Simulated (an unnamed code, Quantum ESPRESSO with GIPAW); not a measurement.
# ZnHOF: from the crystal structure to its NMR spectrum, part 2 of 2

What would the 19F NMR spectrum of ZnHOF look like, and which site gives which line?

Quantum ESPRESSO with GIPAW; PBE.

So far. Step 3 (GIPAW: job nmr): In this run the largest span is that of Zn (site symmetry m), with principal values 1681, 1708 and 1783 ppm. On H the most shielded direction lies 4° off its short bond to O.

### Step 4. Field gradients

Level of this step: DFT, PBE, plane-wave PAW, default files, scalar-relativistic, field gradients (unnamed code).

2H, 17O and 67Zn have a quadrupole moment, which couples to the field gradient and broadens the lines. The gradient is a property of the ground-state density and needs no response; it is taken from a second code that counts the whole PAW charge. C_Q = eQV_zz/h, with Q = 0.00285783 barn for 2H, -0.02558 barn for 17O, 0.122 barn for 67Zn.

This step: DFT, PBE, plane-wave PAW, default files (PAW set soft_2), scalar-relativistic, field gradients (unnamed code), on the same atoms.

The input, input.yaml:

```yaml
crystal:
  lattice:
    - [10.228, 0.0, 0.0]
    - [0.0, 3.1125, 0.0]
    - [0.0, 0.0, 4.7165]
  atoms:
    - { symbol: Zn, position: [0.871911877, 0.25, 0.4757149084] }
    - { symbol: Zn, position: [0.628088123, 0.75, 0.9757149084] }
    - { symbol: Zn, position: [0.371911877, 0.25, 0.0242850916] }
    - { symbol: Zn, position: [0.128088123, 0.75, 0.5242850916] }
    - { symbol: F, position: [0.806194709, 0.75, 0.1985035848] }
    - { symbol: F, position: [0.693805291, 0.25, 0.6985035848] }
    - { symbol: F, position: [0.306194709, 0.75, 0.3014964152] }
    - { symbol: F, position: [0.193805291, 0.25, 0.8014964152] }
    - { symbol: O, position: [0.557998018, 0.25, 0.2054241512] }
    - { symbol: O, position: [0.942001982, 0.75, 0.7054241512] }
    - { symbol: O, position: [0.057998018, 0.25, 0.2945758488] }
    - { symbol: O, position: [0.442001982, 0.75, 0.7945758488] }
    - { symbol: H, position: [0.086154424, 0.25, 0.0955519033] }
    - { symbol: H, position: [0.413845576, 0.75, 0.5955519033] }
    - { symbol: H, position: [0.586154424, 0.25, 0.4044480967] }
    - { symbol: H, position: [0.913845576, 0.75, 0.9044480967] }
kpoints:
  mp_grid: { grid: [2, 6, 4] }
scf:
  occupations: { method: fixed }
hamiltonian:
  xc: pbe
  pseudopotentials: { kind: paw, frozen_core: stored }
output:
  forces: false
  stress: false
  efg:
    quadrupole_moments_barn: { Zn: 0.122, O: -0.02558, H: 0.00285783 }
```

Run with:

```console
> dft run input.yaml --threads 4 --pin off --max-ram 16384MiB --backend cpu --events-out ev --progress --plain --runs-dir out
```

The program printed:

```text
[... set-up, SCF cycles and energies left out ...]
--- PAW observables at the nuclei: V_zz in 10²¹ V/m², potentials from the cell's mean, atoms counted from 1 ---
  atom   1  Zn V_zz =    -2.469974   η = 0.0895   by run symmetry: allowed   C_q = -7.2863 MHz
  atom   2  Zn V_zz =    -2.469974   η = 0.0895   by run symmetry: allowed   C_q = -7.2863 MHz
  atom   3  Zn V_zz =    -2.469974   η = 0.0895   by run symmetry: allowed   C_q = -7.2863 MHz
  atom   4  Zn V_zz =    -2.469974   η = 0.0895   by run symmetry: allowed   C_q = -7.2863 MHz
  atom   5  F  V_zz =    -4.613395   η = 0.6657   by run symmetry: allowed
  atom   6  F  V_zz =    -4.613395   η = 0.6657   by run symmetry: allowed
  atom   7  F  V_zz =    -4.613395   η = 0.6657   by run symmetry: allowed
  atom   8  F  V_zz =    -4.613395   η = 0.6657   by run symmetry: allowed
  atom   9  O  V_zz =   +10.025665   η = 0.0266   by run symmetry: allowed   C_q = -6.2011 MHz
  atom  10  O  V_zz =   +10.025665   η = 0.0266   by run symmetry: allowed   C_q = -6.2011 MHz
  atom  11  O  V_zz =   +10.025665   η = 0.0266   by run symmetry: allowed   C_q = -6.2011 MHz
  atom  12  O  V_zz =   +10.025665   η = 0.0266   by run symmetry: allowed   C_q = -6.2011 MHz
  atom  13  H  V_zz =    +3.628067   η = 0.0021   by run symmetry: allowed   C_q = +0.2507 MHz
  atom  14  H  V_zz =    +3.628067   η = 0.0021   by run symmetry: allowed   C_q = +0.2507 MHz
  atom  15  H  V_zz =    +3.628067   η = 0.0021   by run symmetry: allowed   C_q = +0.2507 MHz
  atom  16  H  V_zz =    +3.628067   η = 0.0021   by run symmetry: allowed   C_q = +0.2507 MHz
[the lines on potentials at the nuclei are left out]
```

Run time: 1.8 s. Hardware: 4 threads of Intel Xeon 6975P-C (Granite Rapids), shared host; peak memory 0.66 GiB; 6.4 s of CPU time.

Among nuclei of half-integer spin the second-order effect is largest for 67Zn on Zn (spin 5/2, C_Q -7.29 MHz): at 9.4 T it moves the centre of gravity of the MAS line by -507 ppm from δ_iso, and by a quarter of that at twice the field, by δ_Q = −(3/40)(C_Q/ν0)²(1 + η²/3)[I(I+1) − 3/4]/[I²(2I−1)²] × 10⁶ ppm with ν0 = 25.1 MHz.

### Step 5. From shieldings to shifts

A shielding is counted from the bare nucleus and a shift from a reference compound, with the opposite sign. A fitted line does better than one reference, as its slope takes up part of the functional's error.

To turn shieldings into shifts, lines fitted to measured solids are used. 19F: δ = (115.5 − σ) / 1.179, zero at CFCl3, fitted to 7 measured values, from BaF2, CdF2, KF, LiF, MgF2, NaF and ZnF2, with a scatter of 6.5 ppm r.m.s. (CaF2 fall off this line, as semilocal functionals put their cations' empty d or f shells too low, and are left out), on σ without the shape term. Kinds of site that fitted badly were split off after the misses were seen, so the scatter is that of the points kept.

Covalently bonded atoms count as neighbours within 1.18 times the sum of their radii. Otherwise a cation's neighbours lie within 1.2 times its shortest bond (1.3 for large cations, each anion's radius taken off where they differ), and an anion's are the cations that count it.

| site | atom no. | atoms in cell | surroundings | bonds (Å) | δ_iso (ppm) | C_Q (MHz) | η_Q |
| --- | --- | --- | --- | --- | --- | --- | --- |
| Zn | 1 | 4 | ZnF3O3 | 2.03 to 2.14 | - | -7.29 | 0.09 |
| F | 5 | 4 | bound to Zn3 | 2.10 to 2.14 | -150.0 | - | - |
| O | 9 | 4 | hydroxyl; 4 neighbours | 0.98 to 2.09 | - | -6.20 | 0.03 |
| H | 13 | 4 | bound to O, H bond to F at 1.77 Å | 0.982 | - | 0.251 | 0.00 |

Simulated spectrum, 19F MAS at 62.5 kHz, 14.1 T (565.1 MHz), lines broadened by 2 ppm; rigid lattice, with dipolar and J couplings left out: a single narrow line at -150.0 ppm.

Simulated spectrum: 17O fast MAS, 7.05 T (40.7 MHz), central transition to second order, lines broadened by 4.3 ppm; the axis counts ppm from the isotropic position of O, as −Δσ; rigid lattice, with dipolar and J couplings and satellite transitions left out.

offset (ppm), intensity and a bar:
```
      -18       0.00 
      -29       0.00 
      -40       0.02 #
      -51       0.97 #############################
      -52       1.00 ##############################
      -62       0.52 ################
      -73       0.38 ###########
      -84       0.32 ##########
      -94       0.29 #########
     -105       0.27 ########
     -117       0.25 ########
     -127       0.24 #######
     -138       0.24 #######
     -149       0.24 #######
     -160       0.25 #######
     -171       0.26 ########
     -182       0.27 ########
     -193       0.31 #########
     -203       0.38 ###########
     -214       0.75 #######################
     -215       0.78 #######################
     -225       0.06 ##
     -236       0.05 #
     -247       0.04 #
     -258       0.04 #
     -269       0.04 #
     -279       0.04 #
     -291       0.04 #
     -302       0.04 #
     -312       0.03 #
     -323       0.03 #
     -334       0.03 #
     -345       0.03 #
     -356       0.00 
     -367       0.00 
     -377       0.00
```

Most prominent maxima (ppm: height): -52: 1.00, -215: 0.78.

### Step 6. Outcome

```
19F shift                         : -150.0 ppm
1H shielding without shape term   : 14.24 ppm
2H size of C_Q                    : 0.251 MHz
17O shielding without shape term  : 239.0 ppm
17O size of C_Q                   : 6.20 MHz
67Zn shielding without shape term : 1724 ppm
67Zn size of C_Q                  : 7.29 MHz
```

In words: 19F has one site (bound to Zn3), with isotropic shift -150.0 ppm. No sound run at another cutoff or mesh is at hand, so convergence rests on the f-sum rule and on experience with these files. Hydrogen's values are less sure: spans of ¹H carry errors of some ppm on PAW files, the bulk susceptibility matters on its narrow scale, and it is treated as a fixed classical nucleus at 0 K. In PBE checks against another PAW code, field gradients made this way came out (cores as stored) 4 to 9 % larger on O (three silicas and corundum) and 6 % smaller on Al (corundum alone). This build of gipaw.x prints that it is not audited and that its numbers are no references by themselves. It also reports spline_ps as false although the input sets it; why was not traced.

[Banner, clock, file and message-heading lines were taken out of the pw.x and gipaw.x logs.]

[Logs are printed without paths, hosts, clocks, repeated set-up lines and the standing remarks that a program may print on its own settings, such as how far it seeks lower states.]

[Hosts, paths, dates, database ids (printed as entryN), source tags and the programs' standing remarks are cut or masked in the printed files.]

[Where no reference line passes its bar on scatter, no shift is given, so a measured shift of this compound may stand uncompared.]

[This study's Quantum ESPRESSO runs used a patched development version (8.0dev).]
